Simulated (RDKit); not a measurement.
A run for RDKit: UFF on CH5NSe (SMILES C[Se]N).

```python
from rdkit import Chem
from rdkit.Chem import AllChem, rdDetermineBonds

blocks = [
'''8

C    -1.51474278   -0.57553886   -0.86855350
Se   -1.01596425   -0.37286850    1.02522407
N     0.71729308   -1.03897854    1.04689667
H    -1.48724855   -1.62447013   -1.15632559
H    -2.53425606   -0.20074237   -0.96247107
H    -0.85297505    0.01490731   -1.49883026
H     0.74078357   -2.01101562    0.76441283
H     1.32702353   -0.49583144    0.44819257
''',
]
mol = None
for b in blocks:
    f = Chem.MolFromXYZBlock(b)
    rdDetermineBonds.DetermineBonds(f, charge=0)
    mol = f if mol is None else Chem.CombineMols(mol, f)
Chem.SanitizeMol(mol)
print(Chem.MolToSmiles(Chem.RemoveHs(mol)))
ff = AllChem.UFFGetMoleculeForceField(mol, vdwThresh=100.0, ignoreInterfragInteractions=False)
e = ff.CalcEnergy()
print(f'UFF energy {e:.6f} kcal/mol')
```

It printed:

```
C[Se]N
UFF energy 7.415089 kcal/mol
```

The run finished.

Cost: roughly 0.010 core-seconds.
